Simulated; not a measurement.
# CaSiS3 (built on the sites of a database entry of CaSnO3): a soft mode frozen in

Aim: this structure of CaSiS3 (built on the sites of a database entry of CaSnO3) is to be tested for unstable modes, and one is followed downhill.

Program: an electronic-structure code. Level of theory: DFT LDA, scalar-relativistic, plane waves, PAW. Results are calculated unless marked as measured.

Most raw output is cut from this account.

The structure was built from a prototype and need not be the compound's stable phase.

## Step 1: The structure

It takes space group Pm-3m (No. 221, cubic). Conventional cell: a = 4.989 Å, b = 4.989 Å, c = 4.989 Å, α = 90.00°, β = 90.00°, γ = 90.00°. Nearest to Ca lie 6 S at 2.49 Å. Nearest to Si lie 12 S at 3.53 Å. S has 2 Ca at 2.49 Å nearest. Farther neighbours and most contacts between anions are not listed.

## Step 2: Phonons on a q mesh

The cell comes from relaxations at this level that are not shown. Stability and thermal properties need the whole zone. Linear response on a 2×2×2 q mesh gives force constants as far as a supercell of that size would.

Contents of input.yaml:

```yaml
crystal:
  lattice:
    - [4.9888460449, 0.0, 0.0]
    - [0.0, 4.9888460449, 0.0]
    - [0.0, 0.0, 4.9888460449]
  atoms:
    - { symbol: Ca, position: [0.5, 0.5, 0.5] }
    - { symbol: Si, position: [0.0, 0.0, 0.0] }
    - { symbol: S, position: [0.0, 0.5, 0.5] }
    - { symbol: S, position: [0.5, 0.0, 0.5] }
    - { symbol: S, position: [0.5, 0.5, 0.0] }
kpoints:
  mp_grid: { grid: [6, 6, 6] }
hamiltonian:
  xc: lda
scf:
  occupations: { method: methfessel_paxton, width: 0.15 }
output:
  eigenvalues: true
phonons:
  method: dfpt
  qmesh: [2, 2, 2]
  temperatures: { t_max: 1000, t_step: 50 }
  qpath:
    path:
      - [[0.0, 0.0, 0.0], [0.0, 0.5, 0.0], [0.5, 0.5, 0.0], [0.0, 0.0, 0.0], [0.5, 0.5, 0.5], [0.0, 0.5, 0.0]]
      - [[0.5, 0.5, 0.5], [0.5, 0.5, 0.0]]
    npoints: 10
```

Command:

```console
dft run input.yaml --threads 4 --pin off --max-ram 7168MiB --backend cpu --events-out ev --progress --plain --runs-dir out
```

Wall time 91 s (4 threads of Arm Neoverse V2, shared host); peak memory 0.76 GiB.

Numbers from this step:

- volume per atom: 24.83 Å³
- gap on the k-mesh: 0 eV
- sum-rule residual before enforcement: 1.18e-5 eV/Å²
- lowest frequency on the path: -239.0 cm⁻¹
- point group: m-3m
- highest frequency on the path or at a solved wavevector: 475.8 cm⁻¹
- highest optical mode at the zone centre (no LO-TO term): 475.8 cm⁻¹
- lowest optical zone-centre mode: -238.8 cm⁻¹
- lowest mode on the q mesh (acoustic modes at Γ apart): -239.0 cm⁻¹

Frequencies (cm⁻¹) solved at each irreducible wavevector; negative means imaginary. Frequencies by wavevector, by row:

| q in reciprocal lattice units | star | mode 1 | mode 2 | mode 3 | mode 4 | mode 13 | mode 14 | mode 15 |
| --- | --- | --- | --- | --- | --- | --- | --- | --- |
| 0 0 0 | 1 | -238.8 | -238.8 | -238.8 | -146.9 | 475.8 | 475.8 | 475.8 |
| 0 0 -0.5 | 3 | -221.3 | -221.3 | -186.5 | -159.2 | 350.8 | 474.2 | 474.2 |
| 0 -0.5 -0.5 | 3 | -223.4 | -223.4 | -173.2 | -164.5 | 360.5 | 360.9 | 473.1 |
| -0.5 -0.5 -0.5 | 1 | -239 | -239 | -239 | -170.7 | 363.4 | 373.5 | 373.5 |

Interpolated from a 2×2×2 q mesh. Phonon branches along the path, in cm⁻¹:

| point | branch 1 | branch 2 | branch 3 | branch 4 | branch 12 | branch 13 | branch 14 | branch 15 |
| --- | --- | --- | --- | --- | --- | --- | --- | --- |
| Γ | -239 | -239 | -239 | -147 | 0 | 476 | 476 | 476 |
| halfway | -230 | -230 | -213 | -168 | 167 | 438 | 475 | 475 |
| X | -221 | -221 | -186 | -159 | 305 | 351 | 474 | 474 |
| halfway | -220 | -205 | -199 | -180 | 301 | 356 | 439 | 474 |
| M | -223 | -223 | -173 | -164 | 298 | 360 | 361 | 473 |
| halfway | -224 | -218 | -202 | -170 | 162 | 438 | 438 | 474 |
| Γ | -239 | -239 | -239 | -147 | 0 | 476 | 476 | 476 |
| halfway | -224 | -224 | -184 | -170 | 160 | 438 | 439 | 439 |
| R | -239 | -239 | -239 | -171 | 293 | 363 | 374 | 374 |
| halfway | -225 | -215 | -207 | -177 | 298 | 361 | 439 | 440 |
| X | -221 | -221 | -186 | -159 | 305 | 351 | 474 | 474 |
| jump to R | -239 | -239 | -239 | -171 | 293 | 363 | 374 | 374 |
| halfway | -230 | -230 | -214 | -169 | 295 | 364 | 367 | 440 |
| M | -223 | -223 | -173 | -164 | 298 | 360 | 361 | 473 |

Symmetry leaves 4 wavevectors to solve. The lowest mode among them, the acoustic zeros apart, lies at q = (-0.5, -0.5, -0.5) and is imaginary, 239.0i cm⁻¹, so the energy falls along it.

## Step 3: The mode frozen in, largest atomic shift 0 Å

The mode followed lies at Γ with frequency 238.8i cm⁻¹ and is 3-fold degenerate, one of the unstable modes though not the softest. At small amplitude the distorted cell has space group no. 99 by a symmetry search on the positions. The undistorted cell that holds it gives the zero of energy on the same k mesh.

input.yaml, the sections that differ from step 2:

```yaml
output:
  forces: true
  stress: true
  eigenvalues: true
# crystal, kpoints, hamiltonian, scf: as in step 2
# phonons: removed
```

Wall time 0.88 s (4 threads); peak memory 0.39 GiB.

This step gave:

```yaml
pressure: -0.009857 GPa
energy_from_the_undistorted_cell: 0 meV/atom
```

The run ends at a pressure of -0.01 GPa.

## Step 4: The mode frozen in, largest atomic shift 0.6 Å

The atoms are moved along the unstable eigenvector, the largest shift by 0.6 Å, with the cell fixed.

input.yaml, the sections that differ from step 3:

```yaml
crystal:
  lattice:
    - [4.9888460449, 0.0, 0.0]
    - [0.0, 4.9888460449, 0.0]
    - [0.0, 0.0, 4.9888460449]
  atoms:
    - { symbol: Ca, position: [0.5, 0.4976026283, 0.5] }
    - { symbol: Si, position: [0.0, -0.1202682934, 0.0] }
    - { symbol: S, position: [0.0, 0.5540739896, 0.5] }
    - { symbol: S, position: [0.5, 0.0002056354, 0.5] }
    - { symbol: S, position: [0.5, 0.5540739896, 0.0] }
# kpoints, hamiltonian, scf, output: as in step 3
```

The job ended after 2.6 s (4 threads; peak memory 0.37 GiB; 9.7 s of CPU time).

Numbers from this step:

```yaml
pressure: 0.1582 GPa
energy_from_the_undistorted_cell: -234.5 meV/atom
```

The energy, extrapolated to zero smearing, is -234.49 meV/atom against the undistorted cell.

The run ends at a pressure of 0.16 GPa, with forces up to 2.0 eV/Å.

## Step 5: Energy along the mode, all amplitudes (two of the runs are shown above)

An imaginary frequency means negative curvature, so the energy should fall and then rise again as anharmonic terms take over.

This step gave:

```
depth at the lowest point sampled  : 234.5 meV/atom
largest atomic shift at that point : 0.6 Å
```

Table of energy from the parent by largest atomic shift:

| largest atomic shift (Å) | energy from the parent (meV/atom) |
| --- | --- |
| 0.000 | 0 |
| 0.040 | -1.37 |
| 0.080 | -5.46 |
| 0.140 | -16.5 |
| 0.220 | -39.6 |
| 0.320 | -80.0 |
| 0.450 | -147 |
| 0.600 | -234 |

Displacement at unit largest shift by atom:

| atom | x (Å) | y (Å) | z (Å) | size |
| --- | --- | --- | --- | --- |
| Ca1 | 0.00 | -0.02 | 0.00 | 0.02 |
| Si2 | 0.00 | -1.00 | 0.00 | 1.00 |
| S3 | 0.00 | 0.45 | 0.00 | 0.45 |
| S4 | 0.00 | 0.00 | 0.00 | 0.00 |
| S5 | 0.00 | 0.45 | 0.00 | 0.45 |

The lowest of the steps tried is the last one, at 0.6 Å, 234 meV/atom below the parent; the bottom of the well need not coincide with a step.

## Step 6: Relaxing from the distorted cell

Starting from the lowest point found, all atoms and the cell are let go, so that strain and other modes of the same symmetry can join in.

Changes to input.yaml since step 4:

```diff
@@ -21 +21,6 @@
   eigenvalues: true
+relax:
+  adjacent_minimum: "off"
+  f_tol: 0.002
+  max_steps: 120
+  cell: { stress_tol: 0.03 }
```

The job ended after 2.1 min (4 threads; peak memory 0.49 GiB; 8 min of CPU time).

The steps of the relaxation (22 of 42):

| step | energy less that of the first step (eV) | largest force component (eV/Å) | pressure (GPa) | volume (Å³) |
| --- | --- | --- | --- | --- |
| 1 | 0.0000 | 1.9843 | 0.16 | 124.17 |
| 3 | -1.2023 | 0.9511 | 0.31 | 125.73 |
| 5 | -1.6941 | 1.2305 | 1.06 | 122.41 |
| 7 | -1.9278 | 0.1251 | -0.20 | 121.91 |
| 9 | -2.1505 | 0.2170 | 0.13 | 117.71 |
| 11 | -2.3015 | 0.1428 | 0.94 | 111.17 |
| 13 | -2.3130 | 0.0532 | -0.14 | 111.96 |
| 15 | -2.3129 | 0.1210 | 0.03 | 113.08 |
| 17 | -2.3162 | 0.0067 | -0.01 | 112.61 |
| 19 | -2.3162 | 0.0015 | 0.00 | 112.59 |
| 21 | -2.3958 | 0.1728 | 0.08 | 113.34 |
| 22 | -2.4428 | 0.7826 | -0.02 | 110.54 |
| 24 | -2.6535 | 0.2876 | -0.27 | 102.69 |
| 26 | -2.6460 | 0.3844 | 0.75 | 102.89 |
| 28 | -2.6744 | 0.0509 | 0.17 | 102.85 |
| 30 | -2.6757 | 0.0342 | -0.10 | 103.44 |
| 32 | -2.6771 | 0.1240 | -0.10 | 104.27 |
| 34 | -2.6416 | 0.5974 | 0.87 | 104.04 |
| 36 | -2.6804 | 0.0303 | -0.02 | 103.80 |
| 38 | -2.6807 | 0.0060 | 0.00 | 103.72 |
| 40* | -2.6812 | 0.0010 | 0.02 | 103.75 |
| 42* | -2.6812 | 0.0006 | 0.01 | 103.76 |

Relaxation steps marked * repeat the geometry before them on a plane-wave basis chosen anew for their cell, so energy and pressure can jump there. Other such steps can lie between the rows shown. Relaxation steps 5, 15, 25, 26, 32, 34, 35 were tried and not accepted.

Forces are held to the 8 operations that the run works with; a distortion that breaks them can't arise in this run.

| cell as run | before | after | change |
| --- | --- | --- | --- |
| a (Å) | 4.989 | 3.822 | -23.4 % |
| b (Å) | 4.989 | 7.104 | +42.4 % |
| c (Å) | 4.989 | 3.822 | -23.4 % |
| volume (Å³/atom) | 24.83 | 20.75 | -16.4 % |

The atoms that moved most (Å, as changes of fractional coordinates times the final cell):

| atom | dx | dy | dz | length |
| --- | --- | --- | --- | --- |
| Ca1 | 0.000 | -0.954 | 0.000 | 0.954 |
| S3 | 0.000 | 0.523 | 0.000 | 0.523 |
| S5 | 0.000 | 0.523 | 0.000 | 0.523 |
| Si2 | 0.000 | -0.071 | 0.000 | 0.071 |
| S4 | 0.000 | -0.021 | 0.000 | 0.021 |

This step gave:

| Item | Value |
| --- | --- |
| pressure | 0.008645 GPa |
| volume per atom | 20.75 Å³ |

The distorted start has space group P4mm; the relaxation ends in P4mm.

## Step 7: The new phase in its own primitive cell

The relaxed structure is symmetrised, reduced to its primitive cell and relaxed tightly, as its phonons need.

input.yaml, the sections that differ from step 6:

```yaml
crystal:
  lattice:
    - [3.8217165565, 0.0, 0.0]
    - [0.0, 3.8217165565, 0.0]
    - [0.0, 0.0, 7.1040462442]
  atoms:
    - { symbol: Ca, position: [0.5, 0.5, 0.6367507433] }
    - { symbol: Si, position: [0.0, 0.0, 0.1302995627] }
    - { symbol: S, position: [0.0, 0.5, 0.3722901324] }
    - { symbol: S, position: [0.5, 0.5, 0.0026814798] }
    - { symbol: S, position: [0.5, 0.0, 0.3722901324] }
kpoints:
  mp_grid: { grid: [8, 8, 6] }
relax:
  adjacent_minimum: "off"
  f_tol: 0.001
  max_steps: 60
  cell: { stress_tol: 0.01 }
# hamiltonian, scf, output: as in step 6
```

Run time: 28 s. Hardware: 4 threads; peak memory 0.43 GiB; 1.8 min of CPU time.

Relaxation path:

| step | energy less that of the first step (eV) | largest force component (eV/Å) | pressure (GPa) | volume (Å³) |
| --- | --- | --- | --- | --- |
| 1 | 0.0000 | 0.3651 | 0.13 | 103.76 |
| 2 | -0.0190 | 0.2794 | 0.27 | 102.91 |
| 3 | -0.0209 | 0.2665 | 0.06 | 102.48 |
| 4 | -0.0293 | 0.0789 | -0.17 | 103.57 |
| 5 | -0.0300 | 0.0335 | 0.06 | 103.03 |
| 6 | -0.0302 | 0.0034 | -0.01 | 103.14 |
| 7 | -0.0302 | 0.0007 | 0.00 | 103.13 |
| 8* | -0.0301 | 0.0007 | 0.00 | 103.13 |

Relaxation steps marked * repeat the geometry before them on a plane-wave basis chosen anew for their cell, so energy and pressure can jump there.

The run keeps the 8 symmetry operations that it works with, so distortions that break them were not tested.

| conventional cell, symmetrised | before | after | change |
| --- | --- | --- | --- |
| a (Å) | 3.822 | 3.791 | -0.8 % |
| b (Å) | 3.822 | 3.791 | -0.8 % |
| c (Å) | 7.104 | 7.176 | +1.0 % |
| volume (Å³/atom) | 20.75 | 20.63 | -0.6 % |

The atoms that moved most (Å, as changes of fractional coordinates times the final cell):

| atom | dx | dy | dz | length |
| --- | --- | --- | --- | --- |
| Si2 | 0.000 | 0.000 | -0.080 | 0.080 |
| S3 | 0.000 | 0.000 | 0.029 | 0.029 |
| S5 | 0.000 | 0.000 | 0.029 | 0.029 |
| Ca1 | 0.000 | 0.000 | 0.022 | 0.022 |

The relaxed structure:

```cif
data_structure
_symmetry_space_group_name_H-M 'P 1'
_symmetry_Int_Tables_number 1
_cell_length_a 3.7910
_cell_length_b 3.7910
_cell_length_c 7.1759
_cell_angle_alpha 90.000
_cell_angle_beta 90.000
_cell_angle_gamma 90.000
_cell_volume 103.13
loop_
_atom_site_label
_atom_site_type_symbol
_atom_site_fract_x
_atom_site_fract_y
_atom_site_fract_z
_atom_site_occupancy
Ca1 Ca 0.50000 0.50000 0.63984 1
Si2 Si 0.00000 0.00000 0.11914 1
S3 S 0.00000 0.50000 0.37630 1
S4 S 0.50000 0.50000 0.00273 1
S5 S 0.50000 0.00000 0.37630 1
```

Numbers from this step:

- pressure: 0.002405 GPa
- volume per atom: 20.63 Å³

The largest force component left is 0.72 meV/Å and the pressure is 0.002 GPa, within the tolerances set. The cell now holds 20.63 Å³/atom.

## Step 8: Modes of the new phase, k-mesh 8×8×6

A relaxed structure may still be a saddle point, so its zone-centre modes are computed. No field response is asked, since the mesh shows no gap.

input.yaml, the sections that differ from step 7:

```yaml
crystal:
  lattice:
    - [3.7910220734, 0.0, 0.0]
    - [0.0, 3.7910220734, 0.0]
    - [0.0, 0.0, 7.1759068039]
  atoms:
    - { symbol: Ca, position: [0.5, 0.5, 0.6398405297] }
    - { symbol: Si, position: [0.0, 0.0, 0.1191410446] }
    - { symbol: S, position: [0.0, 0.5, 0.3763004227] }
    - { symbol: S, position: [0.5, 0.5, 0.0027296308] }
    - { symbol: S, position: [0.5, 0.0, 0.3763004227] }
output:
  eigenvalues: true
phonons:
  method: dfpt
# kpoints, hamiltonian, scf: as in step 7
# relax: removed
```

The job ended after 48 s (4 threads; peak memory 0.99 GiB).

This step gave:

```
sum-rule residual before enforcement                    : 3.20e-5 eV/Å²
point group                                             : 4mm
highest optical mode at the zone centre (no LO-TO term) : 333.9 cm⁻¹
lowest optical zone-centre mode                         : -236.4 cm⁻¹
```

Patterns of degenerate modes are one choice out of their space. The modes at Γ (shares of kinetic energy by element, %) (negative means imaginary):

| mode | frequency (cm⁻¹) | symmetry | Ca % | Si % | S % |
| --- | --- | --- | --- | --- | --- |
| 1 | -236.4 | E | 0 | 71 | 29 |
| 2 | -236.4 | E | 0 | 71 | 29 |
| 3 | 0.0 | acoustic | 24 | 17 | 59 |
| 4 | 0.0 | acoustic | 24 | 17 | 59 |
| 5 | 0.0 | acoustic | 24 | 17 | 59 |
| 6 | 74.0 | E | 30 | 12 | 58 |
| 7 | 74.0 | E | 30 | 12 | 58 |
| 8 | 184.0 | E | 39 | 0 | 61 |
| 9 | 184.0 | E | 39 | 0 | 61 |
| 10 | 236.6 | A1 | 1 | 81 | 18 |
| 11 | 255.6 | B1 | 0 | 0 | 100 |
| 12 | 275.8 | A1 | 6 | 0 | 94 |
| 13 | 314.6 | E | 6 | 0 | 94 |
| 14 | 314.6 | E | 6 | 0 | 94 |
| 15 | 333.9 | A1 | 69 | 2 | 30 |

Displacements in mode 2 (-236.4 cm⁻¹), the largest set to 1:
```
Ca1  0.00 -0.03  0.00
Si2  0.00  1.00  0.00
S3   0.00 -0.16  0.00
S4   0.00 -0.56  0.00
S5   0.00 -0.12  0.00
```

Displacements in mode 8 (184.0 cm⁻¹), the largest set to 1:
```
Ca1  0.00 -0.81  0.00
Si2  0.00 -0.03  0.00
S3   0.00  1.00  0.00
S4   0.00 -0.34  0.00
S5  -0.01  0.38  0.00
```

Before it was imposed, the acoustic sum rule was missed by 3.2e-5 eV/Å². Small misses are needed for a sound result but don't prove that mesh and cutoff are converged. The lowest optical mode is imaginary, 236.4i cm⁻¹, so the energy falls along it.

## Step 9: What came out

| Property | Result |
| --- | --- |
| unstable mode of the parent | q = (0, 0, 0), 239i cm⁻¹ |
| depth at the lowest point sampled | 234 meV/atom |
| largest atomic shift at that point | 0.6 Å |
| space group reached (within 0.01 Å) | P4mm |
| energy gained over the parent (first relaxation, on the mesh of the frozen mode) | 771 meV/atom |
| volume per atom, phase reached | 20.6 Å³ |
| lowest optical zone-centre mode, phase reached | -236 cm⁻¹ |
| highest optical mode at the zone centre (no LO-TO term), phase reached | 334 cm⁻¹ |

Along this mode the structure falls into P4mm, 771 meV/atom below the parent. At the parent's cell the well is 234.5 meV/atom deep on the steps tried, with its lowest point at a shift of 0.6 Å. That is the last step tried, so the steps alone don't bracket the bottom of the well. Relaxing atoms and cell changes the gain by +536.24 meV/atom against the lowest step (energies at zero smearing). Most of the total comes from this relaxation. The new phase still has an imaginary mode at the zone centre of its cell, so it is a saddle point on the way to a lower structure. Of the 6 patterns followed to their end from this parent, this one ends 690 meV/atom above the lowest, Imma. Each path keeps the symmetry of its pattern, so a lower phase may lie along a pattern not tried. With no gap, or one that is small against the smearing, the frequencies hang on the k mesh and the smearing, most of all near Kohn anomalies. The volume moved by more than a tenth on the k mesh of the start, so the energy gain is rough. A phonon run warned that its eigensolver left some bands unconverged in a pass. The starting cell was built on a prototype and not taken from a measurement, so the phase need not exist.

[Logs are printed without paths, hosts, clocks, repeated set-up lines and the standing remarks that a program may print on its own settings, such as how far it seeks lower states.]

[Hosts, paths, dates, database ids (printed as entryN), source tags and the programs' standing remarks are cut or masked in the printed files.]
